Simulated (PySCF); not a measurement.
Constitutional and geometric isomers with formula C2H3NO2. Gas-phase values, no solvent. One relaxed conformer stands for each flexible species; it need not be the lowest. Strings in code marks are SMILES. Quantity: electronic energy of isomers of C2H3NO2 relative to `O=CNC=O` (O–C–N–C torsion 0°, C–N–C–O torsion 0°). Level 1: PBE-D3(BJ)/def2-TZVP // PBE0-D4/def2-TZVP (PySCF). Level 2: B3LYP-D3(BJ)/def2-TZVP // PBE0-D4/def2-TZVP (PySCF). B3LYP has the VWN-RPA correlation part, as in Gaussian.

| case | level 1 (kcal/mol) | level 2 (kcal/mol) |
|---|---|---|
| `C=NC(=O)O` (C–N–C–O torsion 65°, O–C–O–H torsion 0°) | 8.0 | 7.4 |
| `O=C/N=C/O` (O–C–N–C torsion 34°, N–C–O–H torsion 2°) | 9.3 | 9.2 |
| `[H]/N=C/OC=O` (N–C–O–C torsion 180°, C–O–C–O torsion 0°) | 12.6 | 11.9 |
| `N#COCO` (C–O–C–O torsion 63°, O–C–O–H torsion -79°) | 33.4 | withheld |
| `NC(O)=C=O` (H–N–C–O torsion -97°, N–C–O–H torsion -65°) | 36.8 | 38.9 |

**Question.** Fit level 2 = a + b·x to the 4 complete rows by least squares, with x = level 1 in kcal/mol. Give a, b and the rms residual, and predict the withheld value.

**Answer.** Means of the 4 rows: x̄ = 16.675, ȳ = 16.85 kcal/mol. Σ(x − x̄)² = 551.27 and Σ(x − x̄)(y − ȳ) = 602.32, so b = 1.093 and a = ȳ − b·x̄ = -1.38 kcal/mol. The rms residual is 0.32 kcal/mol. At x = 33.4 the line gives 35.1 kcal/mol. The run for `N#COCO` (C–O–C–O torsion 63°, O–C–O–H torsion -79°) gave 31.5 kcal/mol, so the line is off by 3.6 kcal/mol, more than twice the rms residual.

Codes: PySCF.
